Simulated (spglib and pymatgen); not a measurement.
Space group P6₃/mmc (No. 194); a = b = 8.306 Å, c = 8.180 Å, α = β = 90.00°, γ = 120.00°

```json
[
 {"atom": "Er", "site": "2b", "symmetry": "-6m2", "x": "0.0000", "y": "0.0000", "z": "0.2500"},
 {"atom": "Er", "site": "2d", "symmetry": "-6m2", "x": "0.6667", "y": "0.3333", "z": "0.2500"},
 {"atom": "Fe", "site": "4f", "symmetry": "3m.", "x": "0.3333", "y": "0.6667", "z": "0.1098"},
 {"atom": "Fe", "site": "12j", "symmetry": "m..", "x": "0.0279", "y": "0.3578", "z": "0.2500"},
 {"atom": "Fe", "site": "12k", "symmetry": ".m.", "x": "0.3359", "y": "0.1679", "z": "0.0131"},
 {"atom": "Si", "site": "6g", "symmetry": ".2/m.", "x": "0.5000", "y": "0.5000", "z": "0.5000"}
]
```

Primitive lattice vectors (Å):
```
 8.3055   0.0000   0.0000
-4.1528   7.1928   0.0000
 0.0000   0.0000   8.1800
```

Q: Compute the reciprocal basis b1, b2, b3 (a_i·b_j = 2π δ_ij).

A: rows in 1/Å:
```
0.7565  0.4368  0.0000
0.0000  0.8735  0.0000
0.0000  0.0000  0.7681
```

Zone volume 0.5076 Å⁻³.

Q: Reduce the Γ-centred 5×5×4 Monkhorst–Pack mesh by symmetry and time reversal: how many points are left?

A: 15 of 100.

The structure is the DFT-relaxed one (GGA, GGA+U or r2SCAN) of Materials Project entry mp-1204517. Worked out with spglib and pymatgen to 0.01 Å.
